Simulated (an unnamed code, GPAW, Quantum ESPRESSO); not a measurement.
# Photoemission of the MXene Zr3N2 with S ends, part 8 of 8

What would XPS and angle-resolved spectra of the MXene Zr3N2 with S ends look like?

unnamed code, Quantum ESPRESSO 7.5 and GPAW 26.7.0; DFT, PBE, plane-wave PAW, default files, scalar-relativistic (the session's first sound run).

So far, work function, upper face (eV): step 2 (relaxing the atoms, PBE) 5.70; step 3 (bands by layer, PBE) 5.70; step 5 (Quantum ESPRESSO: planar potential) 5.70; step 8 (GPAW, plane waves, PBE, GPAW) 5.71.

## 9. Other settings: scf.algorithm = "direct_min"

This step: DFT, PBE, plane-wave PAW, default files, scalar-relativistic; changed: scf.algorithm = "direct_min" (unnamed code).

Some settings are changed to see whether the read-outs move.

File input.yaml:

```yaml
crystal:
  lattice:
    - [3.3923340841, 0.0, 0.0]
    - [-1.6961670421, 2.937847495, 0.0]
    - [0.0, 0.0, 22.8]
  atoms:
    - { symbol: S, position: [0.6666666667, 0.3333333333, 0.6823956594] }
    - { symbol: Zr, position: [0.3333333333, 0.6666666667, 0.6124465205] }
    - { symbol: "N", position: [0.0, 0.0, 0.5575378456] }
    - { symbol: Zr, position: [0.6666666667, 0.3333333333, 0.5] }
    - { symbol: "N", position: [0.3333333333, 0.6666666667, 0.4424621544] }
    - { symbol: Zr, position: [0.0, 0.0, 0.3875534795] }
    - { symbol: S, position: [0.6666666667, 0.3333333333, 0.3176043406] }
kpoints:
  mp_grid: { grid: [12, 12, 1] }
scf:
  occupations: { method: fermi_dirac, width: 0.05 }
  n_extra_bands: 8
  algorithm: direct_min
hamiltonian:
  xc: pbe
  pseudopotentials: { kind: paw }
output:
  forces: true
  write_potential: true
  volumetric_format: []
  dos:
    projected: true
    de: 0.05
    e_range: [-30, 12]
    method: { smearing: { sigma: 0.15, scheme: gaussian } }
```

The run is started by

```bash
$ dft run input.yaml --threads 8 --pin off --max-ram 22528MiB --backend cpu --events-out ev --progress --plain --runs-dir out
```

Numbers of over 12 decimals in the logs are rounded to 6 here.

Log:

```text
[...]
Crystal: 7 atoms, lattice volume = 227.228 Å³
Basis set: ecut = 420 eV, 4457 PW (Γ), exchange–correlation on 48×48×320 points (8 copies of the dense FFT grid, shifted against one another)
Bands: 37, of which v1, the nominal top of the filled ones, is band 29 counted from 1 (28 counted from 0)
Symmetry: 12 space group operations
[...]
k-points: 19 of 144
[...]
SCF iter   1: F=—  HF=-15134.741446 eV  |F-HF|=—  |Δ(HF+E_count)|=         —  Δρ=2.53e-3  dr2=7.17e-2  ethr=1.77e-3  ⟨swp⟩=5.5  Hψ=3082  notcnv=0
[...]
SCF iter   4: F=—  HF=-15134.737904 eV  |F-HF|=—  |Δ(HF+E_count)|=   1.17e-3  Δρ=1.10e-4  dr2=1.13e-4  ethr=1.43e-7  ⟨swp⟩=4.0  Hψ=2762  notcnv=0
eigensolver tolerance schedule calibrated: the retry pair's looser diagonalisation under-reported the residual by θ = 0.27 (0.13/decade); ethr = c·dr2/N_el runs at the constant in force after the calibration composes with the one it found (an armed cap, an earlier calibration), c = 5.7e-2
SCF iter   5: F=—  HF=-15134.737877 eV  |F-HF|=—  |Δ(HF+E_count)|=   2.70e-5  Δρ=1.71e-5  dr2=1.76e-6  ethr=1.12e-7  ⟨swp⟩=3.1  Hψ=1413  notcnv=0
SCF iter   6: F=-15134.737876 eV  HF=-15134.737876 eV  |F-HF|=1.77e-8  |Δ(HF+E_count)|=   2.08e-7  Δρ=2.45e-6  dr2=2.13e-8  ethr=1.74e-9  ⟨swp⟩=4.1  Hψ=1609  notcnv=0
SCF 1 converged in 6 iterations: F = -15134.737876 eV  dr2 = 2.13e-8
  Residual-converged pass: ⟨swp⟩=10.4  Hψ=4658  notcnv=0  max |occ|·‖R‖ = 9.8e-9 eV (tolerance 1.0e-8 eV)  dr2=2.67e-8  dr2_onsite=5.30e-10  max |Δocc| = 5.1e-9
[...]
SCF converged after 6 iterations
Stability not checked: this state was not tested for a lower state beside it, because a direct minimisation reached the state, and no test of it is asked (direct_minimisation; see scf.lower_state_search)
Free energy (F): -15134.737876 eV
[...]
Internal energy: -15134.718003 eV  (E = F + TS)
E sigma→0 (E₀):  -15134.727940 eV
Entropy (-TS):   -0.019874 eV (-2.839 meV/atom)
Fermi energy:    3.217536 eV
[...]
--- Forces (eV/Å), atoms counted from 1 ---
  atom   1  S      0.00000000     0.00000000     0.00742120
  atom   2  Zr    -0.00000000    -0.00000000    -0.01180251
  atom   3  N     -0.00000000    -0.00000000    -0.00243550
  atom   4  Zr    -0.00000000    -0.00000000     0.00000000
  atom   5  N      0.00000000     0.00000000     0.00243550
  atom   6  Zr     0.00000000     0.00000000     0.01180251
  atom   7  S     -0.00000000    -0.00000000    -0.00742120
  max |Σ_I F_I| component: 1.85e-17 eV/Å
--- Band table (eV; the first three rows and the last of 19) ---
  k-point 0: bands = [... 25 lower, 1.7931, 2.3244, 2.3244, 3.1491, 3.1491, 3.6481, 4.3086, 4.4158, ... 4 higher]
  k-point 1: bands = [... 25 lower, 1.7742, 1.8523, 2.0590, 3.0469, 3.4355, 3.7268, 4.3272, 4.5807, ... 4 higher]
  k-point 2: bands = [... 25 lower, 1.5493, 1.5949, 1.7788, 2.5441, 3.8582, 3.9428, 4.2341, 5.0959, ... 4 higher]
  k-point 18: bands = [... 25 lower, 0.2102, 0.4123, 0.4434, 4.0563, 4.1118, 4.1118, 5.2346, 5.7501, ... 4 higher]
```

Wall time 7 s (8 threads of Arm Neoverse V1, shared host); peak memory 1 GiB.

Numbers from this step:

```
free energy                                    : -15134.7379 eV
Fermi energy                                   : 3.218 eV
share of occupied states in no projected shell : 0.0051 of the occupied states in the window
DOS at the Fermi level                         : 2.300 states/eV/cell
work function, upper face                      : 5.703 eV
work function, lower face                      : 5.703 eV
```

The DOS has structure finer than the step of the table below, so its rows give means over 2 eV, whole bins alone (the curve runs from -29.9 to 2.27 eV). Peaks (eV: height): total -27.3: 30.0, -14.6: 6.54, -12.0: 6.23, -4.1: 7.99; Zr 4d -4.1: 2.25, 0.9: 2.59, 1.3: 2.56, 1.9: 2.96; S 3p -3.9: 3.20, -3.0: 3.14, -2.0: 4.04; N 2p -5.9: 1.69, -5.4: 3.45, -4.5: 4.77; S 3s -12.0: 5.07.

* holds the states left over by the projection beside any projected weight of its own. Table of DOS by E, zero at the Fermi level; means over each step; 7 of 9 lines; values in states/eV/cell:

```
E (eV)   total   Zr 4d    S 3p     N 2p     S 3s   Zr 5s   Zr 5p*
   -28    8.87  0.0507  0.0458   0.0805   0.0166  0.0413        0
   -26   0.127  2.0e-4  5.3e-4   4.6e-4   6.0e-5  6.9e-5        0
   -24       0       0       0        0        0       0        0
   -22       0       0       0        0        0       0        0
   -20       0       0       0        0        0       0        0
   -18       0       0       0        0        0       0        0
   -16   0.324  0.0343  2.7e-4   3.2e-4  0.00145  0.0734  0.00891
   -14    1.68   0.267  8.9e-4   9.6e-4  0.00567   0.126   0.0598
   -12    2.00   0.195  0.0215  0.00265     1.58   0.136   0.0315
   -10       0       0       0        0        0       0        0
    -8  2.2e-4  7.2e-5  1.2e-5   9.7e-5        0  3.2e-5   1.9e-6
    -6    2.65   0.756   0.171     1.39   0.0357   0.237   0.0458
    -4    5.61    1.58    1.51     2.27   0.0354  0.0524    0.141
    -2    4.07   0.938    2.57    0.339   0.0679  0.0480   0.0861
     0    1.94    1.36   0.266    0.239  0.00666  0.0165   0.0442
```

Side by side:

```
                               quantity  this run  base run  difference
         work function, upper face (eV)    5.7034    5.7035     -1.0e-4
         work function, lower face (eV)    5.7034    5.7035     -1.0e-4
DOS at the Fermi level (states/eV/cell)    2.3005    2.3004      1.0e-4
```

The work function move by 0.00 eV at most against the base run, and the converged energy is the same to the last digits.

## 10. One cell, several programs

Same cell, functional and SCF mesh; potentials, basis and cutoffs are each program's own. Levels count from each run's own zero.

```
                      quantity  unnamed    QE   GPAW
work function, upper face (eV)    5.70   5.70   5.71
               level at K (eV)    0.84   0.84   0.84
               level at K (eV)    0.89   0.89   0.89
               level at K (eV)    2.02   2.02   2.02
               level at K (eV)    2.53   2.53      -
               level at Γ (eV)   -0.89  -0.90  -0.89
               level at Γ (eV)   -0.07  -0.07  -0.07
               level at Γ (eV)    0.43   0.43   0.42
               level at Γ (eV)    1.09   1.09   1.09
               level at M (eV)   -1.86  -1.86  -1.86
               level at M (eV)   -1.71  -1.71  -1.70
               level at M (eV)   -1.69  -1.69  -1.68
               level at M (eV)   -0.01  -0.01  -0.01
```

## 11. Summary of results

```yaml
work_function: 5.70 eV
```

The Fermi level of the MXene Zr3N2 with S ends lies 5.70 eV below the vacuum. A full set of core levels wasn't obtained in this session. At 21.2 eV the valence spectrum has its highest listed peaks within 10.5 eV at 0.1 eV (Zr 4d), 0.7 eV (Zr 4d), 2.0 eV (mixed, Zr 4d leading), 3.0 eV (Zr 4d) and 4.5 eV (N 2p). At 1486.7 eV the valence spectrum has its highest listed peaks within 13 eV at 0.1 eV (Zr 4d), 2.0 eV (S 3p), 2.9 eV (mixed, S 3p leading), 4.0 eV (Zr 4d) and 12.2 eV (S 3s), and the deeper Zr 4p line at 27.4 eV is higher still (without the spin–orbit splitting that a measurement shows). The shell named is the one with most of the intensity, cross sections included, not always the one with most states there. The plane-wave programs agree on the work function, upper face to 0.01 eV. Over the 12 levels in this table, those of QE differ from the unnamed code's by 0.002 eV on average and 0.003 eV at most, matching each to the nearest level within 0.3 eV. Over the 11 levels in this table, those of GPAW differ from the unnamed code's by 0.003 eV on average and 0.009 eV at most, matching each to the nearest level within 0.3 eV; 1 of 12 found no partner that near. Small or evenly spaced maxima in the DOS and spectra can be ripples of the k-mesh.

[Logs are printed without paths, hosts, clocks, repeated set-up lines and the standing remarks that a program may print on its own settings, such as how far it seeks lower states.]

[Hosts, paths, dates, database ids (printed as entryN), source tags and the programs' standing remarks are cut or masked in the printed files.]

[Maps of the electrostatic potential energy from the unnamed code leave out the sawtooth potential of an applied field or a dipole correction, so their vacuum need not be flat; work functions include it.]
